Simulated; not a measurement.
Breaking a bond: OH, doublet.

Levels: UHF/aug-cc-pVDZ; UMP2 = MP2 on UHF/aug-cc-pVDZ, frozen core run with an electronic-structure code; UCCSD = CCSD on UHF/aug-cc-pVDZ, frozen core; UCCSD(T) = CCSD(T) on UHF/aug-cc-pVDZ, frozen core; CASSCF(7,5)/aug-cc-pVDZ; MRCISD+Q = FIC MRCISD+Q on CASSCF(7,5)/aug-cc-pVDZ, frozen core; NEVPT2 = SC NEVPT2 on CASSCF(7,5)/aug-cc-pVDZ, frozen core; NEVPT4(SD) = FIC NEVPT4(SD) on CASSCF(7,5)/aug-cc-pVDZ, frozen core; UCCSDT = CCSDT on UHF/aug-cc-pVDZ, frozen core; UCCSDT(Q) = CCSDT(Q) on UHF/aug-cc-pVDZ, frozen core; UKS-PBE0 = unrestricted PBE0/aug-cc-pVDZ; UKS-CAM-B3LYP = unrestricted CAM-B3LYP/aug-cc-pVDZ; UKS-PBE = unrestricted PBE/aug-cc-pVDZ; FCI = unnamed code with full CI/aug-cc-pVDZ, frozen core.

All curves are set to zero at 0.98 Å and compared with full CI in the same basis at 0.98, 1.01, 1.04, 1.10, 1.15, 1.21, 1.31, 1.42, 1.56, 1.71, 1.89, 2.15, 2.40, 2.79, 3.31 Å.

Problem. Which method stays most parallel to full CI over these points, and which least?

Solution. UCCSDT(Q) has the smallest spread and UHF the largest. In order (kcal/mol): UCCSDT(Q) 0.13, UCCSDT 0.34, NEVPT4(SD) 1.10, MRCISD+Q 1.25, NEVPT2 2.13, UCCSD(T) 2.63, UCCSD 4.84, UKS-CAM-B3LYP 7.50, UKS-PBE0 7.58, UKS-PBE 9.77, CASSCF(7,5) 16.06, UMP2 19.82, UHF 42.01.

Errors against full CI at some of the points (kcal/mol):

| method | 1.21 Å | 1.42 Å | 1.89 Å | 2.40 Å | 3.31 Å |
|---|---|---|---|---|---|
| UCCSDT(Q) | 0.0 | 0.0 | -0.1 | 0.0 | 0.0 |
| UCCSDT | 0.1 | 0.2 | 0.2 | 0.1 | -0.1 |
| NEVPT4(SD) | 0.2 | 0.5 | 0.5 | -0.2 | -0.4 |
| MRCISD+Q | 0.3 | 0.6 | 0.5 | -0.3 | -0.5 |
| NEVPT2 | 0.3 | 1.2 | 2.1 | 1.4 | 1.0 |
| UCCSD(T) | 0.2 | 0.7 | 2.5 | 1.3 | -0.1 |
| UCCSD | 0.8 | 1.8 | 3.7 | 0.5 | -1.1 |
| UKS-CAM-B3LYP | 1.2 | 4.0 | 7.1 | 6.1 | 6.8 |
| UKS-PBE0 | 1.6 | 4.5 | 6.5 | 4.3 | 4.4 |
| UKS-PBE | -1.6 | -1.4 | 3.3 | 5.4 | 8.1 |
| CASSCF(7,5) | -0.4 | -2.5 | -10.0 | -14.7 | -16.0 |
| UMP2 | 2.3 | 16.4 | 11.2 | 2.2 | 0.0 |
| UHF | 7.2 | 8.3 | -17.0 | -29.5 | -32.5 |

The unrestricted determinant behind UHF, UMP2, UCCSD, UCCSD(T), UCCSDT, UCCSDT(Q) is spin-contaminated at 1.31 to 3.31 Å (<S²> up to 1.8, against 0.75 for a pure doublet). The unrestricted determinant behind UKS-PBE0, UKS-CAM-B3LYP is spin-contaminated at 1.56 to 3.31 Å (<S²> up to 1.7, against 0.75 for a pure doublet). The unrestricted determinant behind UKS-PBE is spin-contaminated at 1.71 to 3.31 Å (<S²> up to 1.7, against 0.75 for a pure doublet).
